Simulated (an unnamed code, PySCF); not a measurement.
Molecule: BNH, charge 0, multiplicity 2. SMILES: [B]=N
Structure (B3LYP-D3(BJ)/def2-TZVP (unnamed code) minimum search):
```
N
B 1 1.2337
H 1 0.9930 2 180.00
```
Charge 0, spin multiplicity 2.

B3LYP/6-31G* beside other levels, property by property. Terms: no spin-orbit coupling; non-relativistic; valence correlation only; each state is the SCF solution reached for its charge and spin; no dispersion term unless named; open shells spin-unrestricted; atomisation electronic, to ground-state atoms; six Cartesian d functions in 6-31G* and its kin unless marked 5d. CBS marks a two-point X^-3 extrapolation of the correlation energy; Hartree-Fock from the larger set. Ab initio and DFT rows: single points at B3LYP-D3(BJ) geometries (unnamed code), with unscaled harmonic terms from B3LYP/6-31G* at its own minima, enthalpies of formation by atomisation with measured atoms. Sets without +, aug- or the D of def2-TZVPD hold no diffuse functions, which anions need.

Coupled cluster (unnamed code) is a level with limits of its own, used here on species with T1 under 0.025 (0.045 for open shells) and stable references: CCSD(T)/CBS(aug-cc-pVTZ,aug-cc-pVQZ).

| property | B3LYP/6-31G* (unnamed code) | PBE/6-31G* (unnamed code) | PBE/def2-TZVPD (unnamed code) | M06-2X/def2-TZVPD (PySCF) | to compare with |
|---|---|---|---|---|---|
| enthalpy of formation at 298 K (kcal/mol) | 75.7 | 64.7 | 59.0 | 68.8 | 74.5 coupled cluster |
| atomisation energy (kcal/mol) | 234.3 | 245.4 | 251.0 | 241.3 | 235.5 coupled cluster |
| vertical electron affinity to the singlet (eV) | 0.51 | 0.37 | 1.61 | 1.58 | 1.68 coupled cluster |
| vertical ionisation energy to the triplet (eV) | 11.35 | 11.45 | 11.69 | 11.64 | 11.73 coupled cluster |

As the rows show:
- enthalpy of formation at 298 K: B3LYP/6-31G* lies 1.2 kcal/mol above coupled cluster.
- atomisation energy: B3LYP/6-31G* lies 1.2 kcal/mol below coupled cluster.
- vertical electron affinity to the singlet: B3LYP/6-31G* lies 1.17 eV below coupled cluster.
- vertical ionisation energy to the triplet: B3LYP/6-31G* lies 0.38 eV below coupled cluster.

The properties are those with a value to compare with, at most eight drawn at random. No case is left out for the size of its miss. Left out are saddle points of the reference geometry, anions that the best level run finds unbound, excited spin states, species near biochemistry, cases with under five habitual levels, runs that failed or whose electronic state is in doubt, and table entries that another table contradicts.
